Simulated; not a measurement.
# A defect in a wire: armchair SiC nanoribbon (N = 4, H edges), divacancy of Si and C, part 2 of 5

Aim: how much does this defect scatter, and at which energies?

DFT PBE, plane waves, PAW; relaxation of a wire's period (the session's first sound run).

So far. Step 2 (Relaxing the period): The cell's length comes to 5.414 Å with spin left out.

## Step 3: The perfect wire

This step: DFT PBE, plane waves, PAW; channels and complex bands of a perfect wire.

At the relaxed period the Bloch states of the perfect wire are found at each energy: those that move forward count the open channels, and those that decay describe how a disturbance dies away inside the wire itself. An energy step of 0.035 eV is under the 0.039 eV that the program asks for its thermal average at 300 K.

Input file input.yaml:

```yaml
crystal:
  lattice:
    - [14.11, 0.0, 0.0]
    - [0.0, 7.0, 0.0]
    - [0.0, 0.0, 5.4140706845]
  atoms:
    - { symbol: Si, position: [0.340057345, 0.5, 0.008443936] }
    - { symbol: Si, position: [0.556306421, 0.5, 0.001245101] }
    - { symbol: C, position: [0.336152889, 0.5, 0.330754856] }
    - { symbol: C, position: [0.553442136, 0.5, 0.332839289] }
    - { symbol: H, position: [0.751505474, 0.5, 0.370630841] }
    - { symbol: H, position: [0.267522761, 0.5, 0.423497522] }
    - { symbol: Si, position: [0.443693579, 0.5, 0.501245101] }
    - { symbol: Si, position: [0.659942655, 0.5, 0.508443936] }
    - { symbol: C, position: [0.446557864, 0.5, 0.832839289] }
    - { symbol: C, position: [0.663847111, 0.5, 0.830754856] }
    - { symbol: H, position: [0.248494526, 0.5, 0.870630841] }
    - { symbol: H, position: [0.732477239, 0.5, 0.923497522] }
kpoints:
  mp_grid: { grid: [1, 1, 15] }
scf:
  occupations: { method: fermi_dirac, width: 0.05 }
hamiltonian:
  xc: pbe
output:
  transmission:
    e_range: [-1.26, 1.26]
    de: 0.035
    kmesh: [1, 1]
    reduced_basis: true
    leads: [[0, 0]]
basis:
  ecutwfc: "350 eV"
```

The run is started by

```
dft run input.yaml --threads 4 --pin off --max-ram 16384MiB --backend cpu --events-out ev --progress --plain --runs-dir out
```

Numbers of over 12 decimals in the logs are rounded to 6 here.

Output:

```text
Warning: basis.ecutwfc = 350 eV is below the records' recommended 420 eV, and the density's cutoff is lower with it unless basis.ecutrho_ratio is high enough to keep the records' density cutoff: compare with a run at a higher cutoff
[...]
Crystal: 12 atoms, lattice volume = 534.748 Å³
Basis set: ecut = 350 eV, 7979 PW (Γ)
Bands: 30, of which v1, the nominal top of the filled ones, is band 18 counted from 1 (17 counted from 0)
Symmetry: 4 space group operations
[...]
k-points: 8 of 15 (time reversal used)
[...]
SCF iter   1: F=—  HF=-3606.906024 eV  |F-HF|=—  |Δ(HF+E_count)|=         —  Δρ=2.09e-3  dr2=3.07e-2  ethr=1.77e-3  ⟨swp⟩=8.1  Hψ=1518  notcnv=0  defer=9
[...]
SCF iter   7: F=-3606.921906 eV  HF=-3606.921906 eV  |F-HF|=2.10e-8  |Δ(HF+E_count)|=   6.84e-7  Δρ=1.50e-6  dr2=7.67e-9  ethr=2.78e-10  ⟨swp⟩=13.6  Hψ=1210  notcnv=0
SCF 1 converged in 7 iterations: F = -3606.921906 eV  dr2 = 7.67e-9
[...]
transmission: 7 of 42 steps passed
transmission: 14 of 42 steps passed
[...]
transmission: 42 of 42 steps passed
Second SCF, for the conductance: iteration 1, dr2 1.420e-8 eV
Second SCF, for the conductance: iteration 2, dr2 4.013e-9 eV
Second SCF, for the conductance: iteration 3, dr2 8.483e-10 eV
transmission: 7 of 42 steps passed
transmission: 14 of 42 steps passed
[...]
transmission: 42 of 42 steps passed
SCF converged after 7 iterations
Free energy (F): -3606.921906 eV
[...]
Internal energy: -3606.921906 eV  (E = F + TS)
E sigma→0 (E₀):  -3606.921906 eV
Fermi energy:    -1.333815 eV
[...]
--- Band table (eV; the first three rows and the last of 8) ---
  k-point 0: bands = [... 14 lower, -4.5122, -4.2413, -2.8079, -2.5455, -0.0649, -0.0627, 0.7239, 1.6393, ... 8 higher]
  k-point 1: bands = [... 14 lower, -4.5315, -4.2271, -2.8841, -2.5656, -0.0671, 0.0259, 0.7384, 1.6595, ... 8 higher]
  k-point 2: bands = [... 14 lower, -4.5979, -4.1849, -3.0857, -2.6255, -0.0676, 0.2614, 0.7844, 1.7182, ... 8 higher]
  k-point 7: bands = [... 14 lower, -4.8512, -4.5992, -3.5390, -3.3666, 0.3581, 0.5481, 1.5405, 1.5758, ... 8 higher]
--- Transmission ---
  basis      : 723 plane waves across, 7 finite elements along
  points     : 1, standing for a mesh of 1 x 1
  filling    : by a second SCF (3 iterations) under fermi_dirac of width 0.025852 eV on a mesh of 1 x 1 x 25, whose Fermi level is -1.322622 eV
  energies   : 73 from -1.260000 to 1.260000 eV about the Fermi level, 0.035000 eV apart; the leads are filled to 0.000000 eV, and channels, transmission and decay are at 0.000000 eV
  crystal 0  : C4H4Si4, at the sites [0, 0], period 5.4141 Å: whole cells are its period
    offset         : up to 0.0000 Å between an atom of the period and one for which it stands
    filled         : 1.4 meV over the level at which it is neutral
    channels       : 0.000000e0 a spin
    conductance    : none, the energies end too early or step too widely for 300 K: set another output.transmission.e_range or a lower de, or, where they end at an eighth of basis.ecutwfc, a higher one
    slowest decay  : 0.2137 /Å at (0.0000, 0.0000)
```

It took 2.7 min on 4 threads of Arm Neoverse V2, shared host; peak memory 1.2 GiB.

Reading the cycles: dr2 is the Hartree energy of the density residual (eV), the measure of convergence; HF is the Harris–Foulkes estimate of the energy, which meets the free energy F at convergence.

This step gave:

| Quantity | Value |
| --- | --- |
| channels at the energy nearest the Fermi level, one spin | 0 |
| slowest decay in the lead at the energy nearest the Fermi level | 0.2137 Å⁻¹ |
| band gap | 2.478 eV |

The open channels of the lead, one spin by energy, zero at the Fermi level:

```tsv
energy (eV)	open channels of the lead, one spin
-1.26	1
-1.19	0
-1.08	0
-1.01	0
-0.91	0
-0.84	0
-0.73	0
-0.67	0
-0.56	0
-0.49	0
-0.39	0
-0.32	0
-0.21	0
-0.14	0
-0.04	0
0.00	0
0.04	0
0.14	0
0.21	0
0.32	0
0.39	0
0.49	0
0.56	0
0.67	0
0.73	0
0.84	0
0.91	0
1.01	0
1.08	0
1.19	0
1.26	2
```

The slowest values at each energy, most degenerate partners merged, listed up to 1.5 1/Å. The Im kz of the slowest decaying states by energy, zero at the Fermi level:

```tsv
energy (eV)	decay 1 (Å⁻¹)	decay 2 (Å⁻¹)	decay 3 (Å⁻¹)	decay 4 (Å⁻¹)
-1.190	0.106	0.140	0.381	0.406
-1.015	0.168	0.255	0.383	0.410
-0.805	0.191	0.383	0.384	0.413
-0.595	0.205	0.383	0.415	0.478
-0.385	0.213	0.381	0.415	0.475
-0.210	0.215	0.379	0.415	0.467
0.000	0.214	0.375	0.413	0.453
0.210	0.207	0.370	0.410	0.433
0.385	0.198	0.365	0.406	0.412
0.595	0.182	0.357	0.380	0.400
0.805	0.157	0.338	0.348	0.392
1.015	0.120	0.276	0.337	0.383
1.190	0.0661	0.178	0.327	0.374
```

By hand: a barrier of this wire, of length L, would pass T ∝ exp(−2κL) at this energy; with κ = 0.214 Å⁻¹ one decade takes ln 10 / (2κ) = 5.39 Å.

At the computed energy nearest the Fermi level there are 0 channels a spin; the gap is 2.48 eV.

[end of part 2 of 5]

[Logs are printed without paths, hosts, clocks, repeated set-up lines and the standing remarks that a program may print on its own settings, such as how far it seeks lower states.]

[Hosts, paths, dates, database ids (printed as entryN), source tags and the programs' standing remarks are cut or masked in the printed files.]
